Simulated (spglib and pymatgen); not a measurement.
Space group Pm-3m (No. 221); a = b = c = 4.0642 Å, α = β = γ = 90.00°

| atom | site | symmetry | x | y | z |
|---|---|---|---|---|---|
| Ba | 1a | m-3m | 0.0000 | 0.0000 | 0.0000 |
| Os | 1b | m-3m | 0.5000 | 0.5000 | 0.5000 |
| O | 3c | 4/mm.m | 0.0000 | 0.5000 | 0.5000 |

In a 2×2×2 supercell of the conventional cell, repeated periodically, the Ba atom at (0.0000, 0.0000, 0.0000) of the first cell is replaced by Sc; no atom relaxes.

Q: Give the symmetry of the changed crystal and its independent sites.

A: Cubic, point group m-3m (order 48, from 48), Pearson symbol cP40. (No energy is implied.) Sites in one of the equivalent settings:

Space group Pm-3m (No. 221); a = 8.1285 Å, b = 8.1285 Å, c = 8.1285 Å, α = 90.00°, β = 90.00°, γ = 90.00°

| atom | site | symmetry | x | y | z |
|---|---|---|---|---|---|
| Sc | 1a | m-3m | 0.0000 | 0.0000 | 0.0000 |
| Ba | 3d | 4/mm.m | 0.0000 | 0.0000 | 0.5000 |
| Ba | 3c | 4/mm.m | 0.0000 | 0.5000 | 0.5000 |
| Ba | 1b | m-3m | 0.5000 | 0.5000 | 0.5000 |
| Os | 8g | .3m | 0.2500 | 0.2500 | 0.2500 |
| O | 12i | m.m2 | 0.0000 | 0.2500 | 0.2500 |
| O | 12j | m.m2 | 0.2500 | 0.2500 | 0.5000 |

Coordinates from mp-781625 of the Materials Project (computed, not measured). Analysis: spglib and pymatgen, 0.01 Å.
